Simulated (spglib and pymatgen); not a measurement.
An unreduced description of a crystal follows.

```yaml
crystal:
  lattice:
    - [-0.81351, -4.63671, -6.47838]
    - [7.55371, -0.39025, 2.63048]
    - [-5.77602, -7.18388, -0.73245]
  atoms:
    - { symbol: Ba, position: [0.93296, 0.59767, 0.64903] }
    - { symbol: Fe, position: [0.43296, 0.59767, 0.64903] }
    - { symbol: Fe, position: [0.93296, 0.09767, 0.64903] }
    - { symbol: Fe, position: [0.43296, 0.59767, 0.14903] }
    - { symbol: Fe, position: [0.93296, 0.09767, 0.14903] }
    - { symbol: Sb, position: [0.43435, 0.42322, 0.31111] }
    - { symbol: Sb, position: [0.09643, 0.43420, 0.14764] }
    - { symbol: Sb, position: [0.09643, 0.43420, 0.82348] }
    - { symbol: Sb, position: [0.27088, 0.93559, 0.48556] }
    - { symbol: Sb, position: [0.59504, 0.25975, 0.81250] }
    - { symbol: Sb, position: [0.76949, 0.76114, 0.15042] }
    - { symbol: Sb, position: [0.43157, 0.77212, 0.98695] }
    - { symbol: Sb, position: [0.27088, 0.93559, 0.81250] }
    - { symbol: Sb, position: [0.59504, 0.25975, 0.48556] }
    - { symbol: Sb, position: [0.76949, 0.76114, 0.47458] }
    - { symbol: Sb, position: [0.75851, 0.09906, 0.98695] }
    - { symbol: Sb, position: [0.10741, 0.09628, 0.31111] }
```

Task: Reduce this cell to its standard setting and name the space group.

Result: Cubic, point group m-3, Pearson symbol cI34; the primitive cell holds 17 atoms. Sites, in one of the equivalent choices of origin:

Space group Im-3 (No. 204); a = 9.247 Å, b = 9.247 Å, c = 9.247 Å, α = 90.00°, β = 90.00°, γ = 90.00°

```tsv
atom	site	symmetry	x	y	z
Ba	2a	m-3.	0.0000	0.0000	0.0000
Fe	8c	.-3.	0.2500	0.2500	0.2500
Sb	24g	m..	0.0000	0.3379	0.1635
```

The structure is the DFT-relaxed one (GGA, GGA+U or r2SCAN) of Materials Project entry mp-1189647. Analysis: spglib and pymatgen, 0.01 Å.
